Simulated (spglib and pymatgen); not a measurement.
Space group P-1 (No. 2); a = 7.133 Å, b = 7.562 Å, c = 10.850 Å, α = 94.09°, β = 106.02°, γ = 108.29°

| atom | site | symmetry | x | y | z |
|---|---|---|---|---|---|
| Dy | 2i | 1 | 0.0980 | 0.4174 | 0.7874 |
| H | 2i | 1 | 0.1351 | 0.2566 | 0.3887 |
| H | 2i | 1 | 0.1914 | 0.0721 | 0.3768 |
| H | 2i | 1 | 0.2395 | 0.1051 | 0.8606 |
| H | 2i | 1 | 0.2697 | 0.0937 | 0.7199 |
| I | 2i | 1 | 0.7371 | 0.2716 | 0.4482 |
| I | 2i | 1 | 0.2902 | 0.3628 | 0.1630 |
| I | 2i | 1 | 0.3034 | 0.8410 | 0.0622 |
| O | 2i | 1 | 0.2460 | 0.2094 | 0.3792 |
| O | 2i | 1 | 0.8623 | 0.2810 | 0.1035 |
| O | 2i | 1 | 0.0953 | 0.8328 | 0.1312 |
| O | 2i | 1 | 0.3552 | 0.0837 | 0.0268 |
| O | 2i | 1 | 0.2884 | 0.4656 | 0.0139 |
| O | 2i | 1 | 0.2406 | 0.5549 | 0.2476 |
| O | 2i | 1 | 0.5737 | 0.4375 | 0.2444 |
| O | 2i | 1 | 0.0579 | 0.6210 | 0.6257 |
| O | 2i | 1 | 0.0990 | 0.7904 | 0.4105 |
| O | 2i | 1 | 0.6074 | 0.0397 | 0.3474 |
| O | 2i | 1 | 0.2311 | 0.1664 | 0.7827 |

Q: List the strongest reflections for Fe Kα radiation (λ = 1.93735 Å).

A: Simulated powder pattern, Fe Kα, λ = 1.93735 Å (kinematic, ideal powder, no thermal factors, no anomalous dispersion; the 30 strongest lines at most, above 1 %, up to 2θ = 90°):

```
2θ (°)   d (Å)  I/Imax (%)                hkl
------  ------  ----------  -----------------
10.82   10.271          99              (001)
15.75    7.072         100              (010)
18.95    5.883          97           (1 -1 0)
20.45    5.456          52           (-1 1 1)
26.18    4.277          30           (1 1 -1)
26.80    4.179          29           (-1 1 2)
29.14    3.851          93              (012)
29.44    3.812          70           (1 1 -2)
30.47    3.687          29           (1 -2 0)
31.05    3.619          33           (1 -1 2)
32.05    3.509          74              (102)
32.08    3.506          40           (-2 1 1)
32.42    3.470          83           (-1 2 1)
32.87    3.424          26              (003)
33.24    3.386          33           (-2 0 1)
33.98    3.315          55           (0 -1 3)
35.03    3.218          76           (-2 0 2)
35.08    3.214          53              (200)
35.46    3.181          56           (0 -2 2)
37.48    3.015          28           (2 -1 1)
40.09    2.826          36           (1 2 -1)
40.23    2.817          41              (112)
41.66    2.724          24              (120)
47.46    2.407          31           (2 -2 2)
48.61    2.353          32           (-2 1 4)
52.12    2.205          26  (-3 2 2)+(-1 3 2)
58.92    1.970          25           (-1 3 3)
60.35    1.927          23  (-3 3 2)+(0 -2 5)
63.50    1.841          26           (2 -1 4)
64.30    1.820          29  (3 1 -4)+(1 -4 2)
```

Structure: Materials Project mp-24831, relaxed with DFT. (spglib and pymatgen; tolerance 0.01 Å.)
